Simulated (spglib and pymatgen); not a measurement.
Simulated powder pattern, Cu Kα, λ = 1.54184 Å (kinematic, ideal powder, no thermal factors, no anomalous dispersion; the 14 strongest lines at most, above 1 %, up to 2θ = 90°):

| 2θ (°) | I/Imax (%) |
|---|---|
| 19.97 | 3.5 |
| 29.74 | 11 |
| 34.95 | 4.6 |
| 40.57 | 25 |
| 44.47 | 26 |
| 46.53 | 100 |
| 57.77 | 2.0 |
| 59.49 | 2.3 |
| 61.76 | 13 |
| 73.81 | 15 |
| 83.38 | 16 |
| 87.80 | 2.3 |

Q: Pick the candidate that matches the pattern.
(A) SiO2, Ima2 (No. 46), a = 9.8787 Å, b = 8.5164 Å, c = 5.1014 Å, α = β = γ = 90.00°
(B) SiO2, I4/mmm (No. 139), a = b = 8.9441 Å, c = 5.2235 Å, α = β = γ = 90.00°
(C) Cu3Si, P6₃/mmc (No. 194), a = b = 5.1351 Å, c = 4.0746 Å, α = β = 90.00°, γ = 120.00°
(D) CuCl, P6₃mc (No. 186), a = b = 3.7811 Å, c = 6.2172 Å, α = β = 90.00°, γ = 120.00°

A: C, Cu3Si, P6₃/mmc (No. 194), a = b = 5.1351 Å, c = 4.0746 Å, α = β = 90.00°, γ = 120.00°

Other candidates: SiO2, DFT-relaxed, Materials Project mp-555251; SiO2, DFT-relaxed, Materials Project mp-1179454; CuCl, DFT-relaxed, Materials Project mp-1184046.

Coordinates from mp-867317 of the Materials Project (computed, not measured). By spglib and pymatgen, symprec 0.01 Å.
